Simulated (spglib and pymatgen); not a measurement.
The cell below is in an arbitrary setting: basis, origin, orientation and order of atoms are not standard.

```
CELL_PARAMETERS angstrom
      0.00000     8.01023   -14.36084
     -8.01023     0.00000    14.36084
      4.00512    -4.00512     7.18042
ATOMIC_POSITIONS crystal
  Ho 0.35374 0.05092 0.42248
  Ho 0.21070 0.22940 0.77944
  Ho 0.22006 0.73876 0.47664
  Ho 0.08638 0.42660 0.53080
  Ho 0.53222 0.55092 0.77944
  Ho 0.72006 0.23876 0.47664
  Ho 0.90790 0.92660 0.17384
  Ho 0.05094 0.74812 0.81688
  Ho 0.38918 0.72940 0.13640
  Ho 0.22942 0.24812 0.17384
  Tl 0.62578 0.37400 0.01760
  Tl 0.58482 0.60352 0.47664
  Tl 0.81434 0.10352 0.93568
  Tl 0.85530 0.87400 0.47664
  Tl 0.97006 0.48876 0.97664
  Tl 0.47006 0.98876 0.97664
```

**Question.** Find the space group, the conventional cell and the occupied Wyckoff positions.

**Answer.** Tetragonal, point group 4/mmm, Pearson symbol tI32; the primitive cell holds 16 atoms. Sites, in one of the equivalent choices of origin:

Space group I4/mcm (No. 140); a = b = 8.0102 Å, c = 14.3608 Å, α = β = γ = 90.00°

| atom | site | symmetry | x | y | z |
|---|---|---|---|---|---|
| Ho | 16l | ..m | 0.3392 | 0.1608 | 0.1514 |
| Ho | 4c | 4/m.. | 0.0000 | 0.0000 | 0.0000 |
| Tl | 8h | m.2m | 0.1352 | 0.3648 | 0.0000 |
| Tl | 4a | 422 | 0.0000 | 0.0000 | 0.2500 |

Coordinates from mp-1212214 of the Materials Project (computed, not measured). (spglib and pymatgen; tolerance 0.01 Å.)
